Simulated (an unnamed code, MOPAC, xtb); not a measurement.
Spectroscopic constants of NiH+, multiplicity 3 (lowest of 2S+1 = 1, 3, 5 at CCSD(T)/def2-TZVPP on PBE0 minima; our sources give no spin for the ground state, which may be another). No spin–orbit coupling. Ni is treated without relativity. The T1 diagnostic near the minimum is 0.060, so single-reference values are doubtful.

The constants come from a fifth-degree fit in 1/R (seven points, main isotopes). In def2 and cc sets the state is the lowest found near the PBE0 minimum, followed along R.

Codes used: unnamed code (Gaussian basis) for Hartree–Fock, density functionals and correlated methods; MOPAC for PM7 (differences of heats of formation); xtb for the GFN methods.  The GFN methods have no spin term and hold the electronic entropy of 300 K.

```json
[
 {"level": "PM7", "r_e (Å)": "1.564", "ω_e (cm⁻¹)": "2496", "B_e (cm⁻¹)": "6.96", "α_e (cm⁻¹)": "0.075"},
 {"level": "GFN1-xTB", "r_e (Å)": "1.432", "ω_e (cm⁻¹)": "1663", "B_e (cm⁻¹)": "8.30", "α_e (cm⁻¹)": "0.55"},
 {"level": "GFN2-xTB", "r_e (Å)": "1.492", "ω_e (cm⁻¹)": "1344", "B_e (cm⁻¹)": "7.64", "α_e (cm⁻¹)": "0.42"},
 {"level": "SVWN5/def2-TZVPP", "r_e (Å)": "1.474", "ω_e (cm⁻¹)": "1902", "B_e (cm⁻¹)": "7.84", "α_e (cm⁻¹)": "0.26"},
 {"level": "PBE/def2-TZVPP", "r_e (Å)": "1.488", "ω_e (cm⁻¹)": "1886", "B_e (cm⁻¹)": "7.69", "α_e (cm⁻¹)": "0.25"},
 {"level": "r2SCAN/def2-TZVPP", "r_e (Å)": "1.472", "ω_e (cm⁻¹)": "2007", "B_e (cm⁻¹)": "7.85", "α_e (cm⁻¹)": "0.22"},
 {"level": "B97M-V/def2-TZVPP", "r_e (Å)": "1.488", "ω_e (cm⁻¹)": "1953", "B_e (cm⁻¹)": "7.69", "α_e (cm⁻¹)": "0.23"},
 {"level": "B3LYP/def2-TZVPP", "r_e (Å)": "1.483", "ω_e (cm⁻¹)": "1954", "B_e (cm⁻¹)": "7.74", "α_e (cm⁻¹)": "0.22"},
 {"level": "PBE0/def2-TZVPP", "r_e (Å)": "1.479", "ω_e (cm⁻¹)": "1984", "B_e (cm⁻¹)": "7.78", "α_e (cm⁻¹)": "0.21"},
 {"level": "BHLYP/def2-TZVPP", "r_e (Å)": "1.494", "ω_e (cm⁻¹)": "1999", "B_e (cm⁻¹)": "7.63", "α_e (cm⁻¹)": "0.18"},
 {"level": "CAM-B3LYP/def2-TZVPP", "r_e (Å)": "1.474", "ω_e (cm⁻¹)": "2006", "B_e (cm⁻¹)": "7.83", "α_e (cm⁻¹)": "0.22"},
 {"level": "wB97X-V/def2-TZVPP", "r_e (Å)": "1.477", "ω_e (cm⁻¹)": "2011", "B_e (cm⁻¹)": "7.81", "α_e (cm⁻¹)": "0.21"},
 {"level": "wB97M-V/def2-TZVPP", "r_e (Å)": "1.477", "ω_e (cm⁻¹)": "2023", "B_e (cm⁻¹)": "7.80", "α_e (cm⁻¹)": "0.20"},
 {"level": "B2PLYP/def2-TZVPP", "r_e (Å)": "1.448", "ω_e (cm⁻¹)": "2095", "B_e (cm⁻¹)": "8.12", "α_e (cm⁻¹)": "0.20"},
 {"level": "CCSD/def2-TZVPP", "r_e (Å)": "1.464", "ω_e (cm⁻¹)": "2070", "B_e (cm⁻¹)": "7.94", "α_e (cm⁻¹)": "0.19"},
 {"level": "CCSD/def2-QZVPP", "r_e (Å)": "1.459", "ω_e (cm⁻¹)": "2158", "B_e (cm⁻¹)": "7.99", "α_e (cm⁻¹)": "0.17"},
 {"level": "CCSD(T)/def2-TZVPP", "r_e (Å)": "1.465", "ω_e (cm⁻¹)": "2021", "B_e (cm⁻¹)": "7.92", "α_e (cm⁻¹)": "0.21"},
 {"level": "CCSD(T)/def2-QZVPP", "r_e (Å)": "1.460", "ω_e (cm⁻¹)": "2117", "B_e (cm⁻¹)": "7.98", "α_e (cm⁻¹)": "0.19"},
 {"level": "CCSD(T)/CBS(def2-TZVPP, def2-QZVPP)", "r_e (Å)": "1.456", "ω_e (cm⁻¹)": "2183", "B_e (cm⁻¹)": "8.03", "α_e (cm⁻¹)": "0.18"}
]
```

Correlated levels freeze the inner cores; with def2 sets outer-core shells near the valence are correlated too. CBS: X⁻³ extrapolation of the correlation energy, Hartree–Fock from the larger set. The state that PM7 reach isn't checked; PM7 holds dispersion and hydrogen-bond terms.

Doubts at one or more of the structures used: T1 above 0.05 (CCSD/def2-TZVPP, CCSD/def2-QZVPP, CCSD(T)/def2-TZVPP, CCSD(T)/def2-QZVPP, CCSD(T)/CBS(def2-TZVPP, def2-QZVPP)).

The unnamed code is an electronic-structure program.
